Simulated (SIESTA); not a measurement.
Input and output of a self-consistent single point for HfS3 (P2_1/m, 8 atoms in the cell) (SIESTA).

Method: SIESTA with GGA PBEsol, numerical atomic orbitals TZP, PseudoDojo PBEsol standard norm-conserving potentials (rewritten from UPF to PSML).

```xyz
8
Lattice="5.1140 0.0000 0.0000 0.0000 3.5848 0.0000 -1.2012 0.0000 9.0540" Properties=species:S:1:pos:R:3 pbc="T T T"
Hf     0.6781     2.6886     5.8974
Hf     3.2348     0.8962     3.1566
S      4.2644     2.6886     1.6132
S     -0.3516     0.8962     7.4408
S      0.6773     0.8962     4.0571
S      3.2355     2.6886     4.9969
S      1.7086     0.8962     7.4419
S      2.2042     2.6886     1.6121
```

Reference input (self-consistent single point, DFT, LDA PW92, numerical atomic orbitals TZP, PseudoDojo LDA standard norm-conserving potentials (rewritten from UPF to PSML)): XC.functional = LDA; XC.authors = PW92; potentials = PseudoDojo LDA standard; PAO.BasisSize = TZP; PAO.EnergyShift = 0.01 Ry; MeshCutoff = 400 Ry; kgrid.MonkhorstPack = 4 5 2; OccupationFunction = FD; ElectronicTemperature = 10 K; MaxSCFIterations = 150; SCF.Mixer.Method = Pulay; SCF.Mixer.Weight = 0.2. This run's input differs from it in these lines:

```diff
@@ -1,2 +1,2 @@
-# files in the folder: Hf.psml S.psml (PseudoDojo LDA standard)
+# files in the folder: Hf.psml S.psml (PseudoDojo PBEsol standard)
 SystemName  HfS3
@@ -28,4 +28,4 @@
 
-XC.functional                LDA
-XC.authors                   PW92
+XC.functional                GGA
+XC.authors                   PBEsol
 PAO.BasisSize                TZP
```

Output (repeated stretches shortened):

```
        iscf     Eharris(eV)        E_KS(eV)     FreeEng(eV)     dDmax    Ef(eV) dHmax(eV)
   scf:    1    -4860.027617    -4868.469790    -4868.469790  1.583356 -4.171816 10.516693
   scf:    2    -4875.438071    -4872.848625    -4872.848625  0.128721 -4.078077  4.244092
   scf:    3    -4874.326635    -4873.726441    -4873.726441  0.066014 -3.974459  1.872352
   scf:    4    -4873.963338    -4873.881297    -4873.881297  0.046864 -4.423322  0.543734
   scf:    5    -4873.931684    -4873.912009    -4873.912009  0.019407 -3.918666  0.147948
   [... 7 lines left out ...]
   scf:   13    -4873.914318    -4873.914318    -4873.914318  0.000026 -3.987711  0.000044
   scf:   14    -4873.914318    -4873.914318    -4873.914318  0.000045 -3.987740  0.000017
   scf:   15    -4873.914318    -4873.914318    -4873.914318  0.000022 -3.987748  0.000007
   scf:   16    -4873.914318    -4873.914318    -4873.914318  0.000006 -3.987751  0.000004
SCF Convergence by DM+H criterion
max |DM_out - DM_in|         :     0.0000062629
max |H_out - H_in|      (eV) :     0.0000035546
SCF cycle converged after 16 iterations

Using DM_out to compute the final energy and forces

siesta: E_KS(eV) =            -4873.9143

siesta: E_KS - E_eggbox =     -4873.9143

siesta: Atomic forces (eV/Ang):
     1   -0.001805    0.000000   -0.148878
     2    0.001805   -0.000000    0.148878
     3    0.949834    0.000000   -0.039683
     4   -0.949834    0.000000    0.039683
     5    0.004733    0.000000   -0.137465
     6   -0.004733    0.000000    0.137465
     7    0.940488    0.000000    0.007437
     8   -0.940488    0.000000   -0.007437
   Tot   -0.000000    0.000000    0.000000
   Max    0.949834
   Res    0.390451    sqrt( Sum f_i^2 / 3N )
   Max    0.949834    constrained

   [... lines left out ...]
siesta: FreeEng =     -4873.914318
   [... lines left out ...]
siesta:    -0.000662    0.000000   -0.000239
siesta:     0.000000    0.011255    0.000000
siesta:    -0.000239    0.000000    0.012112

siesta: Cell volume =        165.985749 Ang**3

siesta: Pressure (static):
siesta:                Solid            Molecule  Units
siesta:          -0.00008243         -0.00016788  Ry/Bohr**3
siesta:          -0.00756854         -0.01541384  eV/Ang**3
siesta:         -12.12613412        -24.69568792  kBar
```

The run converged in 16 iterations. Against the reference run the pressure goes from -3.89 to -1.21 GPa, the largest force goes from 0.851 to 0.951 eV/Å and the gap on the mesh goes from 0.843 to 0.902 eV.

The starting cell comes from a database of computed structures (which also holds hypothetical and non-ambient phases and stackings), without a prior relaxation at this level. Its lattice was rescaled by a random factor within 2.5 % of one. Spin-orbit coupling is off. Values carry the incompleteness of an atom-centred basis.

Cost on one core of a shared machine: roughly 50 s.
